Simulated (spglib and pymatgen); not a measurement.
**K2CdSn in Ama2**

Space group Ama2 (No. 40); a = 6.5714 Å, b = 8.6511 Å, c = 11.0224 Å, α = 90.00°, β = 90.00°, γ = 90.00°

```tsv
atom	site	symmetry	x	y	z
K	4b	m..	0.7500	0.1500	0.1690
K	4b	m..	0.2500	0.3612	0.3214
Cd	4a	..2	0.0000	0.0000	0.4920
Sn	4b	m..	0.2500	0.2341	0.9976
```

All K atoms are moved by 0.15 Å along [001], the rest is kept.

Give the symmetry of the changed crystal and its independent sites.

Orthorhombic, point group mm2 (order 4, from 4), Pearson symbol oS16. Geometry alone; nothing is said of energy. Sites in one of the equivalent settings:

Space group Ama2 (No. 40); a = 6.571 Å, b = 8.651 Å, c = 11.022 Å, α = 90.00°, β = 90.00°, γ = 90.00°

```tsv
atom	site	symmetry	x	y	z
K	4b	m..	0.7500	0.1500	0.1826
K	4b	m..	0.2500	0.3612	0.3350
Cd	4a	..2	0.0000	0.0000	0.4920
Sn	4b	m..	0.2500	0.2341	0.9976
```

Structure: Materials Project mp-1079679, relaxed with DFT. By spglib and pymatgen, symprec 0.01 Å.
